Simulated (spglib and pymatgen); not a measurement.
Space group P6₃/mmc (No. 194); a = b = 8.182 Å, c = 20.629 Å, α = β = 90.00°, γ = 120.00°

```
atom  site  symmetry       x       y       z
----  ----  --------  ------  ------  ------
Cs      4f       3m.  0.3333  0.6667  0.0691
Cs      2b      -6m2  0.0000  0.0000  0.2500
Cr      4f       3m.  0.6667  0.3333  0.1629
I      12k       .m.  0.3476  0.1738  0.0917
I       6h       mm2  0.5131  0.0262  0.2500
```

Primitive lattice vectors (Å):
```
 8.1817   0.0000   0.0000
-4.0908   7.0856   0.0000
 0.0000   0.0000  20.6295
```

**Question.** Compute the reciprocal basis b1, b2, b3 (a_i·b_j = 2π δ_ij).

**Answer.** rows in 1/Å:
```
0.7680  0.4434  0.0000
0.0000  0.8868  0.0000
0.0000  0.0000  0.3046
```

Zone volume 0.2074 Å⁻³.

**Question.** How many irreducible k-points remain of a Γ-centred 3×3×2 mesh, with time reversal?

**Answer.** 6 of 18.

Coordinates from mp-621938 of the Materials Project (computed, not measured). By spglib and pymatgen, symprec 0.01 Å.
